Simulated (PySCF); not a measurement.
Gas-phase reaction: 3 ethylsilane + H₂SiO → 4 SiH₄ + CH₃OCH₃ + 2 C₂H₂ (acetylene)

Computed with PySCF and rigid-rotor harmonic-oscillator thermochemistry at 1 bar. † marks an energy on the PBE0/def2-TZVP geometry and frequencies; other levels use their own. CCSD(T) freezes the core. All species are closed-shell singlets. H₂SiO: computed as isolated molecules; such fragments, hydroxides, amides, oligomers or adducts are transient or little studied in the gas. CCSD(T) isn't extrapolated to the basis-set limit. Warning, large T1 diagnostic: H₂SiO (CCSD(T)/def2-SVP†).

PBE0/def2-TZVP gives ΔH°(298 K) = 647 kJ.

Problem. What do CCSD(T)/def2-SVP†, LDA/def2-TZVP†, BLYP/def2-TZVP† give?

Solution. CCSD(T)/def2-SVP†: 561 kJ; LDA/def2-TZVP†: 737 kJ; BLYP/def2-TZVP†: 518 kJ. For scale, ΔH°(298 K) is 647 kJ at this level, 616 kJ at ωB97M-V/def2-TZVP†, and runs from 490 to 737 kJ over the 20 levels computed († marks an energy on the PBE0/def2-TZVP geometry).
